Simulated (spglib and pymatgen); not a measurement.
**NaNb(CuS₂)₂: a form to analyse**

```
NaNb(CuS2)2
1.0
    7.67299     0.00000     0.00000
    0.00000     9.25698     2.79756
    0.00000    -9.25698     2.79756
Na Nb Cu S
2 2 4 8
Direct
  0.75000   0.00259   0.66315
  0.25000   0.66315   0.00259
  0.75000   0.66727   0.88723
  0.25000   0.88723   0.66727
  0.00000   0.76126   0.76126
  0.50000   0.76126   0.76126
  0.75000   0.17089   0.37903
  0.25000   0.37903   0.17089
  0.75000   0.82726   0.23946
  0.25000   0.23946   0.82726
  0.99259   0.42484   0.63294
  0.00741   0.63294   0.42484
  0.50741   0.42484   0.63294
  0.49259   0.63294   0.42484
  0.25000   0.01271   0.00451
  0.75000   0.00451   0.01271
```

### Question
Compute the reciprocal basis b1, b2, b3 (a_i·b_j = 2π δ_ij).

### Answer
rows in 1/Å:
```
 0.8189   0.0000   0.0000
 0.0000   0.3394   1.1230
 0.0000  -0.3394   1.1230
```

Zone volume 0.6242 Å⁻³.

### Question
How many irreducible k-points remain of a Γ-centred 6×8×8 mesh, with time reversal?

### Answer
84 of 384.

Structure: Materials Project mp-6181, relaxed with DFT. By spglib and pymatgen, symprec 0.01 Å.
